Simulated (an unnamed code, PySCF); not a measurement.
Breaking a bond: H₂O, SMILES O. The O1–H3 bond (O1 also carries H; H3 carries nothing else) is varied alone, starting from the PBE0/def2-TZVP optimised geometry.

Computed with: MRCISD+Q = unnamed code with FIC MRCISD+Q on CASSCF(8,6)/cc-pVTZ, frozen core; NEVPT2 = SC NEVPT2 on CASSCF(8,6)/cc-pVTZ, frozen core (unnamed code); UHF/cc-pVTZ (PySCF); UCCSD = CCSD on UHF/cc-pVTZ, frozen core in the unnamed code; RCCSDT = CCSDT on RHF/cc-pVTZ, frozen core in the unnamed code.

Energies are in kJ/mol, each relative to the lowest point of its own curve near equilibrium.

```json
[
 {"R / Å": "0.77", "MRCISD+Q": "146.1", "NEVPT2": "149.5", "UHF": "130.1", "UCCSD": "144.6", "RCCSDT": "146.5"},
 {"R / Å": "0.83", "MRCISD+Q": "57.9", "NEVPT2": "60.2", "UHF": "…", "UCCSD": "56.8", "RCCSDT": "58.1"},
 {"R / Å": "0.85", "MRCISD+Q": "39.2", "NEVPT2": "41.1", "UHF": "29.8", "UCCSD": "38.2", "RCCSDT": "39.3"},
 {"R / Å": "0.91", "MRCISD+Q": "6.7", "NEVPT2": "7.5", "UHF": "2.7", "UCCSD": "6.3", "RCCSDT": "6.8"},
 {"R / Å": "0.93", "MRCISD+Q": "2.2", "NEVPT2": "2.7", "UHF": "0.0", "UCCSD": "1.9", "RCCSDT": "2.2"},
 {"R / Å": "0.96", "MRCISD+Q": "0.0", "NEVPT2": "0.0", "UHF": "0.6", "UCCSD": "0.0", "RCCSDT": "0.0"},
 {"R / Å": "1.00", "MRCISD+Q": "4.0", "NEVPT2": "3.6", "UHF": "…", "UCCSD": "4.4", "RCCSDT": "4.0"},
 {"R / Å": "1.01", "MRCISD+Q": "6.1", "NEVPT2": "5.5", "UHF": "11.6", "UCCSD": "6.6", "RCCSDT": "6.0"},
 {"R / Å": "1.05", "MRCISD+Q": "17.6", "NEVPT2": "16.6", "UHF": "27.1", "UCCSD": "18.5", "RCCSDT": "17.5"},
 {"R / Å": "1.12", "MRCISD+Q": "47.2", "NEVPT2": "45.7", "UHF": "…", "UCCSD": "48.9", "RCCSDT": "47.1"},
 {"R / Å": "1.20", "MRCISD+Q": "89.9", "NEVPT2": "87.9", "UHF": "115.5", "UCCSD": "92.6", "RCCSDT": "89.7"},
 {"R / Å": "1.30", "MRCISD+Q": "148.6", "NEVPT2": "146.4", "UHF": "…", "UCCSD": "152.7", "RCCSDT": "148.4"},
 {"R / Å": "1.45", "MRCISD+Q": "235.4", "NEVPT2": "233.1", "UHF": "277.9", "UCCSD": "244.0", "RCCSDT": "235.0"},
 {"R / Å": "1.56", "MRCISD+Q": "292.5", "NEVPT2": "290.2", "UHF": "313.5", "UCCSD": "306.1", "RCCSDT": "292.3"},
 {"R / Å": "1.74", "MRCISD+Q": "368.9", "NEVPT2": "366.5", "UHF": "341.9", "UCCSD": "390.8", "RCCSDT": "369.3"},
 {"R / Å": "1.94", "MRCISD+Q": "427.9", "NEVPT2": "425.3", "UHF": "354.1", "UCCSD": "452.6", "RCCSDT": "—"},
 {"R / Å": "2.13", "MRCISD+Q": "463.0", "NEVPT2": "460.1", "UHF": "358.5", "UCCSD": "481.6", "RCCSDT": "—"},
 {"R / Å": "2.38", "MRCISD+Q": "488.2", "NEVPT2": "484.9", "UHF": "360.6", "UCCSD": "496.0", "RCCSDT": "—"},
 {"R / Å": "2.58", "MRCISD+Q": "498.4", "NEVPT2": "494.9", "UHF": "…", "UCCSD": "500.2", "RCCSDT": "—"},
 {"R / Å": "2.85", "MRCISD+Q": "505.0", "NEVPT2": "501.3", "UHF": "…", "UCCSD": "502.5", "RCCSDT": "—"},
 {"R / Å": "3.34", "MRCISD+Q": "508.9", "NEVPT2": "505.1", "UHF": "361.8", "UCCSD": "503.8", "RCCSDT": "—"}
]
```

Task: Fill in the missing entries.

Result: 
- 0.83, UHF: 46.8
- 1.00, UHF: 8.5
- 1.12, UHF: 64.0
- 1.30, UHF: 186.1
- 2.58, UHF: 361.3
- 2.85, UHF: 361.6

Dashes: no converged value, or the column stops at the first point that the program doubted or that broke a chosen test of continuity, which isn't proof of a fault.

The unrestricted determinant behind UHF, UCCSD is spin-contaminated at 1.45 to 3.34 Å (<S²> up to 1.0, against 0.00 for a pure singlet). The T1 diagnostic of CCSD on the restricted reference of RCCSDT exceeds 0.045 at 2.85 to 3.34 Å.
